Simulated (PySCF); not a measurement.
Gas-phase reaction: 2 H2SiNH + H2 → N2H2 + 2 SiH3

Energies from PySCF, thermal terms from the rigid-rotor harmonic-oscillator model, ideal gas at 1 bar. † marks an energy on the PBE0/def2-TZVP geometry and frequencies; other levels use their own. MP2 freezes the core. 6-31G* has spherical d functions here. Open shells (unrestricted): SiH3 (multiplicity 2); the rest are closed-shell singlets. B3LYP is the form with VWN-RPA correlation. H2SiNH: computed as isolated molecules; such fragments, hydroxides, amides, oligomers or adducts are transient or little studied in the gas. MP2 isn't extrapolated to the basis-set limit; its ΔH°(298 K) is 208.7 kJ in def2-SVP and 278.5 kJ in def2-TZVPP. The harmonic model lacks anharmonicity and excited electronic states, which grow with temperature; levels with a mode under 35 cm⁻¹ are left out.

ΔH° and ΔS° at 298 K: B3LYP/6-31G* 197 kJ, 31 J/K; B3LYP/def2-TZVP† 239 kJ, 30 J/K; MP2/def2-SVP† 209 kJ, 30 J/K; PBE/def2-TZVP† 236 kJ, 30 J/K; ωB97M-V/def2-TZVP† 255 kJ, 30 J/K.

Q: With the heat capacities included, give log10 K (1 bar) at 500, 800, 1000, 1400, 1600 K from B3LYP/6-31G*, B3LYP/def2-TZVP†, MP2/def2-SVP†, PBE/def2-TZVP†, ωB97M-V/def2-TZVP†.

A: 
| T (K) | B3LYP/6-31G* | B3LYP/def2-TZVP† | MP2/def2-SVP† | PBE/def2-TZVP† | ωB97M-V/def2-TZVP† |
|---|---|---|---|---|---|
| 500 | -19.1 | -23.5 | -20.3 | -23.2 | -25.2 |
| 800 | -11.6 | -14.4 | -12.4 | -14.2 | -15.4 |
| 1000 | -9.2 | -11.4 | -9.8 | -11.3 | -12.2 |
| 1400 | -6.4 | -8.0 | -6.9 | -7.9 | -8.6 |
| 1600 | -5.6 | -7.0 | -6.0 | -6.9 | -7.5 |
